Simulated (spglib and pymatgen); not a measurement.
## LaB₂Rh₂C in I4/mmm

Space group I4/mmm (No. 139); a = b = 3.9045 Å, c = 10.3598 Å, α = β = γ = 90.00°

```csv
atom,site,symmetry,x,y,z
La,2a,4/mmm,0.0000,0.0000,0.0000
B,4e,4mm,0.0000,0.0000,0.3550
Rh,4d,-4m2,0.0000,0.5000,0.2500
C,2b,4/mmm,0.0000,0.0000,0.5000
```

Task: List all atoms of the conventional cell.

Result: 12 atoms, in fractional coordinates:

```csv
atom,x,y,z
La,0.0000,0.0000,0.0000
La,0.5000,0.5000,0.5000
B,0.0000,0.0000,0.3550
B,0.0000,0.0000,0.6450
B,0.5000,0.5000,0.1450
B,0.5000,0.5000,0.8550
Rh,0.0000,0.5000,0.2500
Rh,0.0000,0.5000,0.7500
Rh,0.5000,0.0000,0.2500
Rh,0.5000,0.0000,0.7500
C,0.0000,0.0000,0.5000
C,0.5000,0.5000,0.0000
```

The structure is the DFT-relaxed one (GGA, GGA+U or r2SCAN) of Materials Project entry mp-6794. (spglib and pymatgen; tolerance 0.01 Å.)
